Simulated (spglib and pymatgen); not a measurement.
Data:

```
La2ZrS5
1.0
   11.57267     0.00000     0.00000
    0.00000     8.22996     0.00000
    0.00000     0.00000     7.43738
La Zr S
8 4 20
Direct
  0.67183   0.00144   0.55542
  0.32817   0.99856   0.44458
  0.82817   0.99856   0.05542
  0.17183   0.00144   0.94458
  0.17183   0.49856   0.94458
  0.82817   0.50144   0.05542
  0.32817   0.50144   0.44458
  0.67183   0.49856   0.55542
  0.99039   0.75000   0.57252
  0.00961   0.25000   0.42748
  0.50961   0.25000   0.07252
  0.49039   0.75000   0.92748
  0.70715   0.75000   0.83861
  0.29285   0.25000   0.16139
  0.79285   0.25000   0.33861
  0.20715   0.75000   0.66139
  0.92414   0.03382   0.67473
  0.07586   0.96618   0.32527
  0.57586   0.96618   0.17473
  0.42414   0.03382   0.82527
  0.42414   0.46618   0.82527
  0.57586   0.53382   0.17473
  0.07586   0.53382   0.32527
  0.92414   0.46618   0.67473
  0.80920   0.75000   0.35840
  0.19080   0.25000   0.64160
  0.69080   0.25000   0.85840
  0.30920   0.75000   0.14160
  0.99559   0.75000   0.94144
  0.00441   0.25000   0.05856
  0.50441   0.25000   0.44144
  0.49559   0.75000   0.55856
```

Question: What is the symmetry of this crystal? Give space group, standard cell and sites.

Answer: Orthorhombic, point group mmm, Pearson symbol oP32; the primitive cell holds 32 atoms. Sites, in one of the equivalent choices of origin:

Space group Pnma (No. 62); a = 11.573 Å, b = 8.230 Å, c = 7.437 Å, α = β = γ = 90.00°

```csv
atom,site,symmetry,x,y,z
La,8d,1,0.1718,0.0014,0.9446
Zr,4c,.m.,0.0096,0.2500,0.4275
S,4c,.m.,0.2929,0.2500,0.1614
S,8d,1,0.0759,0.5338,0.3253
S,4c,.m.,0.1908,0.2500,0.6416
S,4c,.m.,0.0044,0.2500,0.0586
```

Structure: Materials Project mp-1198687, relaxed with DFT. (spglib and pymatgen; tolerance 0.01 Å.)
